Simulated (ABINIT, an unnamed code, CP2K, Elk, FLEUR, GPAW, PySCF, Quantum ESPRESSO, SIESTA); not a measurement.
**Code comparison for AlAs (F-43m, 2 atoms in the cell)**

Self-consistent single point.

```
CELL_PARAMETERS angstrom
      0.00000     2.83000     2.83000
      2.83000     0.00000     2.83000
      2.83000     2.83000     0.00000
ATOMIC_POSITIONS crystal
  Al 0.00000 0.00000 0.00000
  As 0.25000 0.25000 0.25000
```

All programs got the same cell, k-point mesh and kind of occupations (in the unnamed code's words: kpoints.mp_grid.grid = 8 8 8; scf.occupations.method = fermi_dirac; scf.occupations.width = 0.0037 Ry); potentials, basis and cutoffs are each program's usual ones.

```csv
code,model,pressure (GPa),gap on the mesh (eV),k-points,cutoff
SIESTA,"GGA PBE, numerical atomic orbitals DZP, PseudoDojo PBE standard norm-conserving potentials (rewritten from UPF to PSML)",3.32,1.621,296,grid 300 Ry
unnamed code,"PBE, default PAW files",2.59,1.444,29,30.9 Ry
GPAW,"PBE, GPAW PAW datasets PBE (gpaw-data 1.0.1)",2.94,1.431,29,600 eV
ABINIT,"PBE, norm-conserving pseudopotentials (PseudoDojo nc-sr-05 PBE standard)",2.60,1.439,29,84 Ry
PySCF,"PBE, Gaussian basis gth-dzvp-molopt-sr, GTH pseudopotentials gth-pbe, FFT density fitting with multigrid",–,1.613,512,grid 50 Ha
Elk,"PBE, all-electron FP-LAPW, Elk's shipped species files, APW+lo basis with extra local orbitals",–,1.437,43,rgkmax 7.5
CP2K,"PBE, GPW, DZVP-MOLOPT-SR-GTH basis, GTH-PBE potentials (GTH_POTENTIALS)",3.23,1.613,260,grid 400 Ry
FLEUR,"PBE, all-electron FLAPW (FLEUR), scalar-relativistic valence",–,1.510,29,Kmax 3.9 1/bohr
Quantum ESPRESSO,"PBE, PSlibrary PAW (PBE) pseudopotentials",2.78,1.423,29,35 Ry
```

A dash marks a value that a program does not give, or that is left out as unsure.

Gaps are read on the mesh.

The spread over the programs that give each value: pressure within 0.73 GPa; gap on the mesh within 0.198 eV.

The starting cell has typed, rounded lattice constants, without a prior relaxation at this level.

Why do the programs differ, and what cannot be compared?

Differences of this kind can come from the potentials, where these differ, and from what each basis and cutoff leave unconverged. The valence holds different numbers of electrons (SIESTA 18, the unnamed code 18, GPAW 8, ABINIT 18, PySCF 8, CP2K 8, FLEUR 18, Quantum ESPRESSO 8). The zero of total energies and Fermi levels follows the potentials and each program's conventions, so they are not compared here. SIESTA, PySCF and CP2K use small atom-centred bases, whose incompleteness enters pressures, forces and empty levels differently from a plane-wave cutoff. Elk and FLEUR treat all electrons, but the usual bases taken here (sphere radii, linearisation, local orbitals, empty states) were not tested for convergence, so the values are no reference for the others. The unnamed code's pressure is given at a fixed set of plane waves, as the other plane-wave codes print theirs. The unnamed code's smearing width was typed in Ry to four decimals, so it matches the others to a few per cent. The programs reduce the same mesh by symmetry to different extents, which changes the work and not the result. In the gap, SIESTA (by 0.186), PySCF (by 0.178) and CP2K (by 0.178) lie more than 0.12 eV from the median of the plane-wave programs.

Keys are those of the unnamed code.
